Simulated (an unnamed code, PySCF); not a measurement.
Gas-phase reaction (SMILES): COB(C)C [methoxy(dimethyl)borane] + 4 [H][H] (H2) → B (BH3) + 3 C (CH4) + O (H2O); energy of full hydrogenation.

Geometries: B3LYP-D3(BJ)/def2-TZVP minima from the unnamed code, one conformer each, not searched for the lowest. Valence correlation only, unless marked. Spin-orbit coupling is left out. No relativistic terms. CBS(X,Y): correlation extrapolated as X^-3; Hartree-Fock from the larger set. Thermal terms are rigid-rotor harmonic-oscillator values from B3LYP-D3(BJ) frequencies (unnamed code or PySCF) at 298.15 K and 1 atm. 1 Eh = 627.5095 kcal/mol.

```json
[
 {"species": "COB(C)C", "E, CCSD(T)/CBS(cc-pVTZ,cc-pVQZ) (unnamed code) (Eh)": "-219.58883", "E, wB97M-V/def2-TZVPD (unnamed code) (Eh)": "-219.83732", "H - E (Eh)": "0.12836"},
 {"species": "[H][H] (H2)", "E, CCSD(T)/CBS(cc-pVTZ,cc-pVQZ) (unnamed code) (Eh)": "-1.17450", "E, wB97M-V/def2-TZVPD (unnamed code) (Eh)": "-1.16077", "H - E (Eh)": "0.01336"},
 {"species": "B (BH3)", "E, CCSD(T)/CBS(cc-pVTZ,cc-pVQZ) (unnamed code) (Eh)": "-26.54901", "E, wB97M-V/def2-TZVPD (unnamed code) (Eh)": "-26.58282", "H - E (Eh)": "0.03008"},
 {"species": "C (CH4)", "E, CCSD(T)/CBS(cc-pVTZ,cc-pVQZ) (unnamed code) (Eh)": "-40.45816", "E, wB97M-V/def2-TZVPD (unnamed code) (Eh)": "-40.49098", "H - E (Eh)": "0.04840"},
 {"species": "O (H2O)", "E, CCSD(T)/CBS(cc-pVTZ,cc-pVQZ) (unnamed code) (Eh)": "-76.37426", "E, wB97M-V/def2-TZVPD (unnamed code) (Eh)": "-76.43347", "H - E (Eh)": "0.02495"}
]
```

Task: Work out ΔE and ΔH at 298.15 K at the first level, then ΔH at the second.

Result: 
1. ΔE = [(-26.54901) + 3×(-40.45816) + (-76.37426)] - [(-219.58883) + 4×(-1.17450)] = -0.01092 Eh = -6.9 kcal/mol at CCSD(T)/CBS(cc-pVTZ,cc-pVQZ).
2. The terms H - E add up to 0.01843 Eh, so ΔH = (-0.01092 + (0.01843))×627.5095 = 4.7 kcal/mol.
3. At wB97M-V/def2-TZVPD the same steps give ΔE = -5.5 and ΔH = 6.0 kcal/mol, a shift of +1.3 from the first level.
4. These values are not checked against measurement here, since the tables used lack a sound gas-phase enthalpy of formation for at least one species.
